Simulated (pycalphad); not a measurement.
Effect of Mn content in Ti-Mn

Computed with pycalphad from the COST 507 light-alloy database (1999), at 1 atm. The database dates from 1999; later assessments differ in places, in temperatures and in the compounds included. Phase fractions are per mole of atoms. Diffusion is slow at the low end, where real alloys seldom reach equilibrium.

```json
[
 {"alloy": "Ti-17.25Mn (at.%)", "liquidus (°C)": "1442", "first solid": "bcc", "solidus (°C)": "1297", "phases at 357 °C": "hcp 0.66, ALPHA_TIMN 0.34"},
 {"alloy": "Ti-34.5Mn (at.%)", "liquidus (°C)": "1218", "first solid": "bcc", "solidus (°C)": "1182", "phases at 357 °C": "ALPHA_TIMN 0.69, hcp 0.31"},
 {"alloy": "Ti-69Mn (at.%)", "liquidus (°C)": "1321", "first solid": "LAVES_C14", "solidus (°C)": "1273", "phases at 357 °C": "LAVES_C14 0.93, α-Mn 0.07"}
]
```

Database names, with the compositions (at.%) that they take in these runs: ALPHA_TIMN: Ti 50 Mn 50; LAVES_C14: Mn 66-69 Ti 31-34.
